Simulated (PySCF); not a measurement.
Gas-phase reaction: 2 SiH4 + 2 C2H6 + H3SiCCH → 3 (CH3)2SiH2

Computed with PySCF and rigid-rotor harmonic-oscillator thermochemistry at 1 bar. † marks an energy on the PBE0/def2-TZVP geometry and frequencies; other levels use their own. MP2 and CCSD(T) freeze the core. 6-31G* has spherical d functions here. All species are closed-shell singlets. B3LYP is the form with VWN-RPA correlation. MP2 isn't extrapolated to the basis-set limit; its ΔH°(298 K) is -354.9 kJ in def2-SVP and -395.6 kJ in def2-TZVPP. CCSD(T) isn't extrapolated to the basis-set limit; its ΔH°(298 K) is -333.9 kJ in def2-SVP and -380.4 kJ in def2-TZVPP. The harmonic model lacks anharmonicity and excited electronic states, which grow with temperature; levels with a mode under 35 cm⁻¹ are left out. Internal rotation in C2H6, (CH3)2SiH2 is treated as a harmonic vibration of one conformer, which makes the entropy rough.

```csv
level,"ΔE electronic, kJ","ΔH°(298 K), kJ","ΔS°(298 K), J/K","ΔG°(1000 K), kJ"
B3LYP/6-31G*,-385,-350,-240,-121
CCSD(T)/def2-TZVPP†,-413,-380,-241,-151
M06-2X/def2-TZVP†,-433,-400,-241,-171
MP2/def2-SVP†,-388,-355,-241,-126
MP2/def2-TZVPP†,-429,-396,-241,-167
PBE/def2-TZVP†,-429,-396,-241,-167
ωB97M-V/def2-TZVP†,-439,-406,-241,-177
ωB97X-V/def2-TZVP†,-442,-409,-241,-180
```
ΔH° is lowest at ωB97X-V/def2-TZVP† and highest at B3LYP/6-31G*. No reference value is set beside these.
